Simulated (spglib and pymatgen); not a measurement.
NaLiYb$_{2}$F$_{8}$ structure problem

This cell was written in a non-standard basis with a shifted origin.

```
NaLiYb2F8
1.0
   -5.00024     4.26160     0.00000
   10.00047     0.00000     7.30869
    5.00024     4.26160     0.00000
F Li Na Yb
16 2 2 4
Cartesian
  1.87204   3.72400   0.17015
  7.59441   2.13519   5.31101
  5.33210   6.39679   5.31101
 10.33234   5.57771   5.99232
  2.59417   1.31611   1.65666
  7.59441   5.57771   5.99232
 -3.94624   3.72400   0.17015
  3.96313   3.14007   3.82449
 -1.03710   3.10879   0.17015
  6.05424   3.98890   3.82449
  8.96337   4.60410   3.82449
  1.87203   3.98890   3.82449
  0.33186   5.57771   1.65666
  5.33210   6.39679   2.33798
  3.96314   4.57282   0.17015
  2.59417   6.39679   2.33798
  8.96337   3.85645   5.65166
 -1.03710   3.85645   1.99732
  3.96313   5.29679   3.82449
 -1.03710   6.67771   0.17015
  7.09639   6.01163   3.82449
  2.09615   5.96287   0.17015
  5.83012   1.75003   3.82449
  0.82989   1.70127   0.17015
```

### Question
Determine the space group and list the independent atoms.

### Answer
Orthorhombic, point group mmm, Pearson symbol oS48; the primitive cell holds 24 atoms. Sites, in one of the equivalent choices of origin:

Space group Cmcm (No. 63); a = 10.0005 Å, b = 8.5232 Å, c = 7.3087 Å, α = β = γ = 90.00°

| atom | site | symmetry | x | y | z |
|---|---|---|---|---|---|
| Na | 4c | m2m | 0.0000 | 0.6690 | 0.2500 |
| Li | 4a | 2/m.. | 0.0000 | 0.0000 | 0.0000 |
| Yb | 8g | ..m | 0.1867 | 0.2529 | 0.2500 |
| F | 4c | m2m | 0.0000 | 0.4160 | 0.2500 |
| F | 16h | 1 | 0.3631 | 0.2980 | 0.0466 |
| F | 8g | ..m | 0.2909 | 0.0155 | 0.2500 |
| F | 4c | m2m | 0.0000 | 0.0877 | 0.2500 |

Coordinates from mp-560909 of the Materials Project (computed, not measured). By spglib and pymatgen, symprec 0.01 Å.
